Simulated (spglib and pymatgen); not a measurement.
Given:

```
CELL_PARAMETERS angstrom
      0.00000     3.63076     3.63076
      3.63076     0.00000     3.63076
      3.63076     3.63076     0.00000
ATOMIC_POSITIONS crystal
  Ho 0.00000 0.00000 0.00000
  Mg 0.25000 0.25000 0.25000
  Mg 0.75000 0.75000 0.75000
  Mg 0.50000 0.50000 0.50000
```

Problem. Find the space group, the conventional cell and the occupied Wyckoff positions.

Solution. Cubic, point group m-3m, Pearson symbol cF16; the primitive cell holds 4 atoms. Sites, in one of the equivalent choices of origin:

Space group Fm-3m (No. 225); a = b = c = 7.2615 Å, α = β = γ = 90.00°

| atom | site | symmetry | x | y | z |
|---|---|---|---|---|---|
| Ho | 4a | m-3m | 0.0000 | 0.0000 | 0.0000 |
| Mg | 8c | -43m | 0.2500 | 0.2500 | 0.2500 |
| Mg | 4b | m-3m | 0.5000 | 0.5000 | 0.5000 |

Structure: Materials Project mp-866172, relaxed with DFT. (spglib and pymatgen; tolerance 0.01 Å.)
